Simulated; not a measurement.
# Ti2CO (TiC-TiO rocksalt ordered along 001): phonon-mediated transition temperature

What Tc do the phonons of Ti2CO (TiC-TiO rocksalt ordered along 001) give, and how does it depend on μ*? The cell shown first is a relaxed one, from steps not shown here.

Program: an electronic-structure code. Level of theory: DFT PBE, scalar-relativistic, plane waves, PAW. Results are calculated unless marked as measured.

The structure was built from a prototype and need not be the compound's stable phase.

### Step 1. The cell after earlier relaxation steps

Symmetry: P4/mmm, No. 123, tetragonal system. Conventional cell: a = 3.040 Å, b = 3.040 Å, c = 4.308 Å, α = 90.00°, β = 90.00°, γ = 90.00°. Nearest to Ti lie 4 C at 2.15 Å and 2 O at 2.15 Å. Nearest to C lie 6 Ti at 2.15 Å. Ti has 4 O at 2.15 Å and 2 C at 2.15 Å nearest. Nearest to O lie 6 Ti at 2.15 Å. Farther neighbours and most contacts between anions are not listed.

### Step 2. Resistivity: q 2×2×2, k 8×8×6, scattering 12×12×8

The run that gives the couplings also evaluates McMillan's and Allen and Dynes's formulas and, where asked, the Eliashberg equations, over a range of μ*.

input.yaml reads:

```yaml
crystal:
  lattice:
    - [2.1492563628, 2.1492563628, 0.0]
    - [-2.1492563628, 2.1492563628, 0.0]
    - [0.0, 0.0, 4.3077672444]
  atoms:
    - { symbol: Ti, position: [0.0, 0.0, 0.0] }
    - { symbol: C, position: [0.5, 0.5, 0.0] }
    - { symbol: Ti, position: [0.5, 0.5, 0.5] }
    - { symbol: O, position: [0.0, 0.0, 0.5] }
kpoints:
  mp_grid: { grid: [8, 8, 6] }
hamiltonian:
  xc: pbe
scf:
  occupations: { method: methfessel_paxton, width: 0.2 }
output:
  eigenvalues: true
phonons:
  method: dfpt
  qmesh: [2, 2, 2]
  temperatures: { t_max: 1000, t_step: 50 }
  qpath:
    path:
      - [[0.0, 0.0, 0.0], [0.0, 0.5, 0.0], [0.5, 0.5, 0.0], [0.0, 0.0, 0.0], [0.0, 0.0, 0.5], [0.0, 0.5, 0.5], [0.5, 0.5, 0.5], [0.0, 0.0, 0.5]]
      - [[0.0, 0.5, 0.0], [0.0, 0.5, 0.5]]
      - [[0.5, 0.5, 0.0], [0.5, 0.5, 0.5]]
    npoints: 10
  electrical_resistivity:
    mesh: [12, 12, 8]
    temperatures: [20.0, 50.0, 77.0, 100.0, 150.0, 200.0, 300.0, 400.0, 600.0, 800.0]
  superconductivity: { mesh: [12, 12, 8] }
```

Command:

```sh
dft run input.yaml --threads 4 --pin off --max-ram 16384MiB --backend cpu --events-out ev --progress --plain --runs-dir out
```

Numbers of over 12 decimals in the logs are rounded to 6 here.

The log of the run:

```text
Engine: dft, aarch64-unknown-linux-gnu
Pseudopotentials: kind: paw
Pseudopotential: Ti, paw, valence charge 12, recommended cutoff 420 eV (normal), Ti.paw
Pseudopotential: C, paw, valence charge 4, recommended cutoff 420 eV (normal), C.paw
Pseudopotential: O, paw, valence charge 6, recommended cutoff 420 eV (normal), O.paw
Functional definition: PBE
  parameter kappa = 0.804
  parameter beta = 0.066725
  exchange = pbe_x(kappa = kappa, mu = beta*pi^2/3)
  correlation = pbe_c(beta = beta)
Crystal: 4 atoms, lattice volume = 39.798 Å³
Basis set: ecut = 420 eV, 775 PW (Γ), exchange–correlation on 48×48×60 points (8 copies of the dense FFT grid, shifted against one another)
Bands: 21, of which v1, the nominal top of the filled ones, is band 17 counted from 1 (16 counted from 0)
Symmetry: 16 space group operations
k-points: 60 of 384
Non-local potential: Ti, projectors of the file, l = 0: 3, l = 1: 2, l = 2: 3, l = 3: 1
Non-local potential: C, projectors of the file, l = 0: 2, l = 1: 2, l = 2: 1
Non-local potential: O, projectors of the file, l = 0: 2, l = 1: 2, l = 2: 1
PAW form: soft (Blöchl's): semilocal exchange-correlation on the pseudo side does not see the compensation charge
PAW one-centre angular grid: Ti, 590 points (default); XC on 64 Gauss nodes
PAW one-centre angular grid: C, 110 points (default); XC on 64 Gauss nodes
PAW one-centre angular grid: O, 110 points (default); XC on 64 Gauss nodes
Initial density: superposition of atomic densities (neutral atoms: chi_scale 0, normalization atom), corrected by the library's trained network
Initial wavefunctions: pseudopotential atomic-orbital guess
Functional: x = pbe(κ = 0.804, μ = 0.219515), c = pbe(β = 0.066725)
SCF iter   1: F=—  HF=-5821.957807 eV  |F-HF|=—  |Δ(HF+E_count)|=         —  Δρ=6.49e-3  dr2=1.34e-2  ethr=1.77e-3  ⟨swp⟩=4.7  Hψ=11021  notcnv=0
automatic band count: the SCF goes on with 25 bands, as 21 were too few: they end inside the smearing window of the response
preconditioner: auto → Kerker (q_TF=auto, 2.658 Å⁻¹)  [metal: Δε(μ)=0.019 eV  Ē_g=9.364 eV  σ=0.200 eV  W_gap=0.08  n_scr=14 (ndim 8)  ℏωp=25.0 eV  f_vac=0.000  D(μ)=2.02/eV (n_scr^D=20)]
SCF iter   2: F=—  HF=-5821.954813 eV  |F-HF|=—  |Δ(HF+E_count)|=   2.99e-3  S|Δr|=    0.00e0  Δρ=2.90e-3  dr2=3.65e-3  ethr=3.95e-5  ⟨swp⟩=1.0  Hψ=1980  notcnv=0
SCF iter   3: F=—  HF=-5821.954227 eV  |F-HF|=—  |Δ(HF+E_count)|=   5.86e-4  S|Δr|=    0.00e0  Δρ=5.37e-4  dr2=2.67e-4  ethr=1.07e-5  ⟨swp⟩=2.0  Hψ=1760  notcnv=0
SCF iter   4: F=—  HF=-5821.954187 eV  |F-HF|=—  |Δ(HF+E_count)|=   3.97e-5  S|Δr|=    0.00e0  Δρ=1.16e-4  dr2=9.73e-6  ethr=7.86e-7  ⟨swp⟩=1.5  Hψ=1474  notcnv=0
SCF iter   5: F=—  HF=-5821.954182 eV  |F-HF|=—  |Δ(HF+E_count)|=   4.71e-6  S|Δr|=    0.00e0  Δρ=3.24e-5  dr2=5.96e-7  ethr=2.86e-8  ⟨swp⟩=2.5  Hψ=2220  notcnv=0
SCF iter   6: F=—  HF=-5821.954183 eV  |F-HF|=—  |Δ(HF+E_count)|=   4.02e-7  S|Δr|=    0.00e0  Δρ=7.33e-6  dr2=1.53e-8  ethr=1.75e-9  ⟨swp⟩=2.1  Hψ=1859  notcnv=0
SCF iter   7: F=—  HF=-5821.954183 eV  |F-HF|=—  |Δ(HF+E_count)|=  8.47e-10  S|Δr|=    0.00e0  Δρ=1.63e-6  dr2=7.07e-10  ethr=4.50e-11  ⟨swp⟩=2.0  Hψ=2321  notcnv=0
SCF iter   8: F=—  HF=-5821.954183 eV  |F-HF|=—  |Δ(HF+E_count)|=  1.74e-10  S|Δr|=    0.00e0  Δρ=3.50e-7  dr2=3.50e-11  ethr=2.08e-12  ⟨swp⟩=3.0  Hψ=2518  notcnv=0
SCF iter   9: F=-5821.954183 eV  HF=-5821.954183 eV  |F-HF|=0.00e0  |Δ(HF+E_count)|=  1.27e-11  S|Δr|=    0.00e0  Δρ=6.53e-8  dr2=1.52e-12  ethr=1.00e-12  ⟨swp⟩=7.6  Hψ=5800  notcnv=0
SCF 1 converged in 9 iterations: F = -5821.954183 eV  dr2 = 1.52e-12
  greatest PAW one-centre occupation: 0.999 electrons in one spin orbital (limit 2), on the Ti atom at site 0 (counted from 0), in its partial waves of l = 0
Initial density: read from a saved state, or passed on in memory by an earlier SCF of this step, an earlier step, the calling program or the single point that the run made first
iter 1 solved again at ethr=7.77e-10 eV; its pass at ethr=3.10e-3 eV (dr2=2.64e-7 eV) is discarded
[...]
preconditioner: auto → Kerker (q_TF=auto, 2.658 Å⁻¹)  [metal: Δε(μ)=0.027 eV  Ē_g=8.515 eV  σ=0.200 eV  W_gap=0.12  n_scr=14 (ndim 8)  ℏωp=25.0 eV  f_vac=0.000  D(μ)=1.99/eV (n_scr^D=20)]
SCF iter   2: F=-5821.954183 eV  HF=-5821.954183 eV  |F-HF|=9.09e-13  |Δ(HF+E_count)|=   1.51e-7  S|Δr|=    0.00e0  Δρ=4.07e-8  dr2=6.71e-13  ethr=1.00e-12  ⟨swp⟩=3.1  Hψ=3116  notcnv=0
SCF 2 converged in 2 iterations: F = -5821.954183 eV  dr2 = 6.71e-13
phonons: the bands overlap, so this run is a metal and interpolates without the dipole-dipole term. If the crystal is really an insulator or semiconductor, its LO-TO splitting is missing
NSCF: frozen V_eff on 60 k-points
NSCF: frozen V_eff on 84 k-points
DFPT response loops at q = (0, 0, 0) (fractional): preconditioner auto → Kerker (q_TF=auto, 2.658 Å⁻¹) (partly filled bands, converged f_vac=0.000); β = 1.00, the filter's whole step (`scf.mixing.beta` (0.50) is not read by the response loops under this deck's `scf.mixing.preconditioner`; to damp them name `kerker` or `kerker_dos`, under which they read `scf.mixing.beta`, and type it under 1.00, their step now; both keys bind the ground state too); Broyden in place of MSR1
NSCF: frozen V_eff on 168 k-points
DFPT response loops at q = (0, 0, -0.5) (fractional): mixed as the last ones told, above
NSCF: frozen V_eff on 272 k-points
DFPT response loops at q = (0, -0.5, 0) (fractional): mixed as the last ones told, above
NSCF: frozen V_eff on 272 k-points
DFPT response loops at q = (0, -0.5, -0.5) (fractional): mixed as the last ones told, above
NSCF: frozen V_eff on 168 k-points
DFPT response loops at q = (-0.5, -0.5, 0) (fractional): mixed as the last ones told, above
NSCF: frozen V_eff on 168 k-points
DFPT response loops at q = (-0.5, -0.5, -0.5) (fractional): mixed as the last ones told, above
Bands: 25, of which v1, the nominal top of the filled ones, is band 17 counted from 1 (16 counted from 0)
SCF iter   1: F=—  HF=-5821.957807 eV  |F-HF|=—  |Δ(HF+E_count)|=         —  Δρ=6.49e-3  dr2=1.34e-2  ethr=1.77e-3  ⟨swp⟩=4.7  Hψ=5846  notcnv=0
SCF iter   2: F=—  HF=-5821.954813 eV  |F-HF|=—  |Δ(HF+E_count)|=   2.99e-3  S|Δr|=    0.00e0  Δρ=2.90e-3  dr2=3.65e-3  ethr=3.95e-5  ⟨swp⟩=1.0  Hψ=1980  notcnv=0
SCF iter   3: F=—  HF=-5821.954227 eV  |F-HF|=—  |Δ(HF+E_count)|=   5.86e-4  S|Δr|=    0.00e0  Δρ=5.37e-4  dr2=2.67e-4  ethr=1.07e-5  ⟨swp⟩=2.0  Hψ=1760  notcnv=0
SCF iter   4: F=—  HF=-5821.954187 eV  |F-HF|=—  |Δ(HF+E_count)|=   3.97e-5  S|Δr|=    0.00e0  Δρ=1.16e-4  dr2=9.73e-6  ethr=7.86e-7  ⟨swp⟩=1.5  Hψ=1474  notcnv=0
[...]
150.00      9.2506e0              no      1.0357e1      1.0357e1      7.0381e0        1.2080e1          7.8545e0
    200.00      1.5198e1              no      1.6842e1      1.6842e1      1.1911e1        1.8580e1          1.2808e1
    300.00      2.7209e1              no      2.9925e1      2.9925e1      2.1776e1        3.1594e1          2.2897e1
    400.00      3.8877e1              no      4.2648e1      4.2648e1      3.1334e1        4.4357e1          3.2739e1
    600.00      6.1397e1              no      6.7235e1      6.7235e1      4.9720e1        6.9331e1          5.1756e1
    800.00      8.3405e1              no      9.1261e1      9.1261e1      6.7694e1        9.4019e1          7.0355e1
  mean free path at 20 K (of a tensor a third of its trace): 143994 nm by what each carries, 97802 by the Fermi surface alone
  mean free path at 50 K (of a tensor a third of its trace): 397 nm by what each carries, 240 by the Fermi surface alone
  Hall coefficient in a weak field at 50 K (a third of the trace): -1.597e-10 m³/C (as a tensor it moves by 19.8 % between the two finest meshes); by each state's relaxation time: -1.574e-10 m³/C; by a constant relaxation time: -7.419e-11 m³/C
  mean free path at 77 K (of a tensor a third of its trace): 69.9 nm by what each carries, 44.1 by the Fermi surface alone
  Hall coefficient in a weak field at 77 K (a third of the trace): -1.473e-10 m³/C (as a tensor it moves by 12.0 % between the two finest meshes); by each state's relaxation time: -1.321e-10 m³/C; by a constant relaxation time: -7.441e-11 m³/C
  mean free path at 100 K (of a tensor a third of its trace): 30.5 nm by what each carries, 20.4 by the Fermi surface alone
  Hall coefficient in a weak field at 100 K (a third of the trace): -1.355e-10 m³/C (as a tensor it moves by 9.0 % between the two finest meshes); by each state's relaxation time: -1.186e-10 m³/C; by a constant relaxation time: -7.451e-11 m³/C
  mean free path at 150 K (of a tensor a third of its trace): 11.1 nm by what each carries, 8.26 by the Fermi surface alone
  Hall coefficient in a weak field at 150 K (a third of the trace): -1.175e-10 m³/C (as a tensor it moves by 10.6 % between the two finest meshes); by each state's relaxation time: -1.047e-10 m³/C; by a constant relaxation time: -7.465e-11 m³/C
  mean free path at 200 K (of a tensor a third of its trace): 6.32 nm by what each carries, 5.00 by the Fermi surface alone
  Hall coefficient in a weak field at 200 K (a third of the trace): -1.078e-10 m³/C (as a tensor it moves by 11.6 % between the two finest meshes); by each state's relaxation time: -9.827e-11 m³/C; by a constant relaxation time: -7.476e-11 m³/C
  mean free path at 300 K (of a tensor a third of its trace): 3.35 nm by what each carries, 2.78 by the Fermi surface alone
  Hall coefficient in a weak field at 300 K (a third of the trace): -9.858e-11 m³/C (as a tensor it moves by 12.9 % between the two finest meshes); by each state's relaxation time: -9.198e-11 m³/C; by a constant relaxation time: -7.502e-11 m³/C
  mean free path at 400 K (of a tensor a third of its trace): 2.30 nm by what each carries, 1.95 by the Fermi surface alone
  Hall coefficient in a weak field at 400 K (a third of the trace): -9.521e-11 m³/C (as a tensor it moves by 12.1 % between the two finest meshes); by each state's relaxation time: -8.967e-11 m³/C; by a constant relaxation time: -7.534e-11 m³/C
  mean free path at 600 K (of a tensor a third of its trace): 1.45 nm by what each carries, 1.23 by the Fermi surface alone
  Hall coefficient in a weak field at 600 K (a third of the trace): -9.414e-11 m³/C (as a tensor it moves by 10.6 % between the two finest meshes); by each state's relaxation time: -8.919e-11 m³/C; by a constant relaxation time: -7.613e-11 m³/C
  mean free path at 800 K (of a tensor a third of its trace): 1.07 nm by what each carries, 0.906 by the Fermi surface alone
  Hall coefficient in a weak field at 800 K (a third of the trace): -9.553e-11 m³/C (as a tensor it moves by 8.5 % between the two finest meshes); by each state's relaxation time: -9.059e-11 m³/C; by a constant relaxation time: -7.708e-11 m³/C
  the resistivity times a path that all electrons share, by the Fermi surface of the deck's mesh alone (a third of the trace): 7.469e-16 Ω·m²
  not converged in the mesh (λ; λ_tr; the resistivity at 20 K by 38.84 %; the resistivity at 50 K by 52.51 %; the resistivity at 77 K by 39.91 %; the resistivity at 100 K by 32.81 %; the resistivity at 150 K by 24.58 %; the resistivity at 200 K by 21.75 %; the resistivity at 300 K by 20.01 %; the resistivity at 400 K by 18.97 %; the resistivity at 600 K by 17.95 %; the resistivity at 800 K by 17.22 %): between neighb [...]
  vibrations of 8 cells: unjudged by the run; compare a larger repeat
  the changes of the potential over all sites missed a rigid shift's by 0.01 % (the site terms' by 0.01 %)
  between the force constants' wavevectors the phonons are obtained by Fourier interpolation alone: along a vector of fewer than three repeats the shortest translation of the supercell is 6.079 Å, and under 7.500 Å the phonon self-energy is left out by default: enlarge phonons.supercell (under dfpt, phonons.qmesh)
--- Superconductivity: potentials and phonons of a 2×2×2 supercell ---
           mesh         λ    ħω_log (meV)  μ* declared at (meV)
        12×12×8    0.8523          27.538               35.852
          6×6×4    0.8132          26.844               35.245
  λ by the species' shares of the modes' patterns: Ti 0.6527, C 0.0963, O 0.1033
  with the Fermi level up to 81.8 meV (the hardest mode) off, states and modes as they are: density of states 0.8632 to 1.1852 /eV of one spin and cell, λ 0.8051 to 1.1038
  transition temperature on the deck's mesh (K), isotropic and anisotropic, restricted to the Fermi surface (FSR) and over the full bandwidth (FBW), and the last with the density of states resolved in a narrower window:
        μ*   McMillan   Allen–Dynes      iso. FSR      iso. FBW    aniso. FSR    aniso. FBW  narrow window
      0.08     19.026        20.182        18.893        18.956        20.593        21.027         20.993
      0.10     16.954        17.884        16.463        16.512        18.355        18.710         18.682
      0.12     14.949        15.695        14.196        14.230        16.309        16.586         16.565
      0.13     13.975        14.642        13.126        13.152        15.362        15.601         15.584
      0.14     13.023        13.617        12.100        12.119        14.467        14.671         14.657
      0.16     11.189        11.658        10.180        10.185        12.844        12.982         12.975
      0.20      7.849         8.131         6.890         6.869        10.307        10.353         10.354
  isotope coefficients −∂ln Tc/∂ln M under μ* = 0.13, the force constants as they are, of the isotropic transitions restricted to the Fermi surface and over the full bandwidth: Ti 0.394 and 0.396, C 0.001 and 0.001, O 0.038 and 0.038
  gaps at the Fermi level over the full bandwidth under μ* = 0.1, 4.678 K: 1.599 to 4.162 meV
  gaps at the Fermi level over the full bandwidth under μ* = 0.13, 3.900 K: 1.133 to 3.402 meV
  gaps at the Fermi level over the full bandwidth under μ* = 0.16, 3.246 K: 0.755 to 2.858 meV
  not converged in the mesh (λ, the transition temperature): between neighbouring meshes, the two finest first, λ moves by 4.58 % and the anisotropic transition temperature over the full bandwidth at μ* = 0.13 by 8.56 %; converged means that the two finest part by at most 2.00 % and 5.00 %
  vibrations of 8 cells: unjudged by the run; compare a larger repeat
  the changes of the potential over all sites missed a rigid shift's by 0.01 % (the site terms' by 0.01 %)
  between the force constants' wavevectors the phonons are obtained by Fourier interpolation alone: along a vector of fewer than three repeats the shortest translation of the supercell is 6.079 Å, and under 7.500 Å the phonon self-energy is left out by default: enlarge phonons.supercell (under dfpt, phonons.qmesh)
[key lines of the parts left out:]
SCF converged after 9 iterations
Free energy (F): -5821.954183 eV
Fermi energy:    16.320880 eV
```

It took 3.4 min on 4 threads of Arm Neoverse V1, shared host; peak memory 0.88 GiB.

In the SCF lines HF is the Harris–Foulkes energy and dr2 the Hartree energy of the density residual, in eV; the loop may stop once dr2 is under the threshold and the program's other checks hold. Hψ counts applications of the Hamiltonian.

This run has no spin polarisation, although Ti can carry a moment.

This step gave:

```yaml
volume_per_atom: 9.949 Å³
metallic_on_mesh: yes
gap_on_the_k_mesh: 0 eV
zero_point_energy: 0.2658 eV/cell
share_of_imaginary_modes_in_the_plain_interpolation_between_solved_wavevectors: 0
highest_frequency_solved_or_plainly_interpolated: 659.9 cm⁻¹
debye_temperature_second_moment: 726 K
resistivity_at_300_k: 27.21 μΩ cm, mean of the axes
coupling_constant_lambda: 0.8523
density_of_states_at_the_fermi_level: 0.945 states/eV a spin and cell
log_mean_phonon_energy_omega_log: 27.54 meV
transport_coupling_constant_lambda_tr: 1.174, 1.174, 0.9086 (xx, yy, zz)
drude_plasma_energy: 5.934, 5.934, 6.453 eV (xx, yy, zz)
resistivity_times_mean_free_path: 7.763, 7.763, 6.88 × 10⁻¹⁶ Ω m² (xx, yy, zz)
second_moment_phonon_energy_omega: 35.85 meV
```

Transition temperatures:

```tsv
μ*	McMillan Tc (K)	Allen–Dynes Tc (K)	isotropic Fermi-surface Tc (K)	isotropic full bandwidth Tc (K)	anisotropic Fermi-surface Tc (K)	anisotropic full bandwidth Tc (K)	anisotropic narrow window Tc (K)
0.08	19	20.2	18.9	19	20.6	21	21
0.1	17	17.9	16.5	16.5	18.4	18.7	18.7
0.12	14.9	15.7	14.2	14.2	16.3	16.6	16.6
0.13	14	14.6	13.1	13.2	15.4	15.6	15.6
0.14	13	13.6	12.1	12.1	14.5	14.7	14.7
0.16	11.2	11.7	10.2	10.2	12.8	13	13
0.2	7.85	8.13	6.89	6.87	10.3	10.4	10.4
```

[end of part 1 of 2]

[Logs are printed without paths, hosts, clocks, repeated set-up lines and the standing remarks that a program may print on its own settings, such as how far it seeks lower states.]

[Hosts, paths, dates, database ids (printed as entryN), source tags and the programs' standing remarks are cut or masked in the printed files.]
